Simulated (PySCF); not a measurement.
Homolysis of single bonds, series Al Br-NH2. Gas-phase values, no solvent. Strings in code marks are SMILES.

All values below come from PBE-D3(BJ)/def2-TZVP // PBE0-D3(BJ)/def2-TZVP (PySCF). 

```csv
species,dipole moment (D)
whole molecule (`[Br][Al]([Br])[Br]`),0.00
radical fragment (`[Br][Al][Br]`),1.18
whole molecule (`[Br][Al]([NH2])[Br]`),2.24
radical fragment (`[NH2]`),1.91
radical fragment (`[NH2][Al][Br]`),2.31
whole molecule (`[NH2][Al]([NH2])[Br]`),2.54
radical fragment (`[NH2][Al][NH2]`),0.92
whole molecule (`[NH2][Al]([NH2])[NH2]`),0.00
```
